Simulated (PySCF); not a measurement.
C₂HO₃, SMILES O=C([C]=O)O, multiplicity 2. Atoms are numbered in the order given.

```xyz
6

O      0.0880     2.0800     0.0000
C      0.0789     0.9139     0.0000
C     -0.1037    -0.4828     0.0000
O     -1.2309    -0.9637     0.0000
O      1.0595    -1.1750     0.0000
H      0.8165    -2.1162     0.0000
```
Charge 0, spin multiplicity 2.

The structure is a stationary point at B3LYP-D3(BJ)/def2-SVP. The geometry has at least one imaginary mode, so it is a saddle point at that level. The isomer is the one that the SMILES or the coordinates give; other isomers of the formula were not compared. The values are those of a single conformer.

Two levels are set side by side: PBE/pcH-1 (PySCF) and B3LYP/pcH-1 (PySCF). Contact hyperfine couplings, same geometry. Differences are taken from unrounded values.

```tsv
quantity	B3LYP
A(iso) of 17O, atom O1 (MHz)	-22.6
A(iso) of 13C, atom C2 (MHz)	18.4
A(iso) of 13C, atom C3 (MHz)	-23.7
A(iso) of 17O, atom O4 (MHz)	-19.3
A(iso) of 17O, atom O5 (MHz)	-0.8
A(iso) of 1H, atom H6 (MHz)	-5.8
```

Question: What does PBE give, and how far is it from B3LYP? (Estimate from the structure and the level; the computed values follow.)

Answer: 
```
quantity                        PBE  PBE minus B3LYP
----------------------------  -----  ---------------
A(iso) of 17O, atom O1 (MHz)  -11.1             11.5
A(iso) of 13C, atom C2 (MHz)   10.8             -7.7
A(iso) of 13C, atom C3 (MHz)  -18.3              5.4
A(iso) of 17O, atom O4 (MHz)   -9.4              9.8
A(iso) of 17O, atom O5 (MHz)    0.3              1.1
A(iso) of 1H, atom H6 (MHz)    -6.0             -0.2
```

Rough cost on one machine, each run with all the roots and properties that it gave: B3LYP against PBE within a factor of 2.
